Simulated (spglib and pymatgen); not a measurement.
# Eu(MgBi)$_{2}$: a form to analyse

Space group P-3m1 (No. 164); a = 4.8133 Å, b = 4.8133 Å, c = 7.8588 Å, α = 90.00°, β = 90.00°, γ = 120.00°

```
atom  site  symmetry       x       y       z
----  ----  --------  ------  ------  ------
Eu      1a      -3m.  0.0000  0.0000  0.0000
Mg      2d       3m.  0.3333  0.6667  0.3695
Bi      2d       3m.  0.6667  0.3333  0.2490
```

Question: Compute the powder pattern for Mo Kα radiation (λ = 0.71073 Å).

Answer: Simulated powder pattern, Mo Kα, λ = 0.71073 Å (kinematic, ideal powder, no thermal factors, no anomalous dispersion; the 30 strongest lines at most, above 1 %, up to 2θ = 45°):

| 2θ (°) | d (Å) | I/Imax (%) | hkl |
|---|---|---|---|
| 5.18 | 7.859 | 9.3 | (0001) |
| 10.38 | 3.929 | 10 | (0002) |
| 11.08 | 3.682 | 100 | (1 0 -1 1)+(0 1 -1 1) |
| 14.28 | 2.859 | 54 | (1 0 -1 2)+(0 1 -1 2) |
| 16.98 | 2.407 | 50 | (1 1 -2 0) |
| 18.44 | 2.218 | 36 | (0 1 -1 3)+(1 0 -1 3) |
| 19.94 | 2.052 | 12 | (1 1 -2 2) |
| 20.32 | 2.015 | 22 | (0 2 -2 1)+(2 0 -2 1) |
| 20.84 | 1.965 | 6.9 | (0004) |
| 22.26 | 1.841 | 17 | (0 2 -2 2)+(2 0 -2 2) |
| 25.17 | 1.631 | 15 | (2 0 -2 3)+(0 2 -2 3) |
| 26.60 | 1.545 | 21 | (2 1 -3 1)+(1 2 -3 1) |
| 27.01 | 1.522 | 20 | (1 1 -2 4) |
| 27.97 | 1.471 | 12 | (1 0 -1 5)+(0 1 -1 5) |
| 28.13 | 1.462 | 17 | (2 1 -3 2)+(1 2 -3 2) |
| 29.64 | 1.389 | 11 | (3 0 -3 0) |
| 30.52 | 1.350 | 18 | (1 2 -3 3)+(2 1 -3 3) |
| 32.90 | 1.255 | 7.1 | (0 2 -2 5)+(2 0 -2 5) |
| 33.04 | 1.250 | 5.1 | (0 1 -1 6)+(1 0 -1 6) |
| 34.35 | 1.203 | 6.8 | (2 2 -4 0) |
| 35.98 | 1.151 | 4.5 | (2 2 -4 2)+(1 1 -2 6) |
| 36.20 | 1.144 | 8.4 | (1 3 -4 1)+(3 1 -4 1) |
| 36.51 | 1.134 | 8.1 | (3 0 -3 4)+(0 3 -3 4) |
| 37.25 | 1.113 | 9.6 | (2 1 -3 5)+(1 2 -3 5) |
| 37.38 | 1.109 | 11 | (1 3 -4 2)+(3 1 -4 2) |
| 39.26 | 1.058 | 7.9 | (3 1 -4 3)+(1 3 -4 3) |
| 40.52 | 1.026 | 5.8 | (2 2 -4 4) |
| 41.32 | 1.007 | 7.6 | (1 2 -3 6)+(2 1 -3 6) |
| 43.97 | 0.949 | 4.5 | (3 2 -5 1)+(2 3 -5 1) |
| 44.86 | 0.931 | 5.2 | (1 3 -4 5)+(3 1 -4 5) |

The structure is the DFT-relaxed one (GGA, GGA+U or r2SCAN) of Materials Project entry mp-1006146. Worked out with spglib and pymatgen to 0.01 Å.
